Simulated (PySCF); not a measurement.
Gas-phase reaction: 3 HBr + BH → BBr3 + 2 H2

Energies from PySCF, thermal terms from the rigid-rotor harmonic-oscillator model, ideal gas at 1 bar. † marks an energy on the PBE0/def2-TZVP geometry and frequencies; other levels use their own. MP2 and CCSD(T) freeze the core. All species are closed-shell singlets. Br: all electrons, no relativistic terms. MP2 isn't extrapolated to the basis-set limit. CCSD(T) isn't extrapolated to the basis-set limit.

| level | ΔH°(298 K), kJ |
|---|---|
| CCSD(T)/def2-TZVPP† | -523 |
| HF/def2-TZVP† | -456 |
| M06-2X/def2-TZVP† | (withheld) |
| MP2/def2-TZVPP† | (withheld) |
| PBE/def2-TZVP† | -578 |
| PBE0/def2-QZVP† | (withheld) |
| PBE0/def2-TZVP | -567 |
| ωB97M-V/def2-TZVP† | (withheld) |

**Question.** Complete the blanks.

**Answer.** 
- M06-2X/def2-TZVP†, ΔH°(298 K), kJ: -563
- MP2/def2-TZVPP†, ΔH°(298 K), kJ: -584
- PBE0/def2-QZVP†, ΔH°(298 K), kJ: -560
- ωB97M-V/def2-TZVP†, ΔH°(298 K), kJ: -548
